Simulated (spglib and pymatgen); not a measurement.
## DyCdAu: a form to analyse

This cell was written in a non-standard basis with a shifted origin.

```
CELL_PARAMETERS angstrom
      1.49375    -6.90216     2.98476
     -1.28777     8.51432     0.64024
     -7.04419     4.01686     2.96752
ATOMIC_POSITIONS crystal
  Au 0.25860 0.49702 0.22462
  Au 0.09193 0.66368 0.55796
  Au 0.92526 0.83035 0.89129
  Cd 0.84999 0.16368 0.55796
  Cd 0.33387 0.90562 0.81602
  Cd 0.59193 0.42174 0.29990
  Dy 0.49812 0.06987 0.15177
  Dy 0.09193 0.25749 0.96415
  Dy 0.68574 0.66368 0.55796
```

Reduce this cell to its standard setting and name the space group.

Hexagonal, point group -6m2, Pearson symbol hP9; the primitive cell holds 9 atoms. Sites, in one of the equivalent choices of origin:

Space group P-62m (No. 189); a = 7.6668 Å, b = 7.6668 Å, c = 3.9727 Å, α = 90.00°, β = 90.00°, γ = 120.00°

```csv
atom,site,symmetry,x,y,z
Dy,3f,m2m,0.0000,0.5938,0.0000
Cd,3g,m2m,0.7419,0.7419,0.5000
Au,2d,-6..,0.3333,0.6667,0.5000
Au,1a,-62m,0.0000,0.0000,0.0000
```

The structure is the DFT-relaxed one (GGA, GGA+U or r2SCAN) of Materials Project entry mp-1206542. By spglib and pymatgen, symprec 0.01 Å.
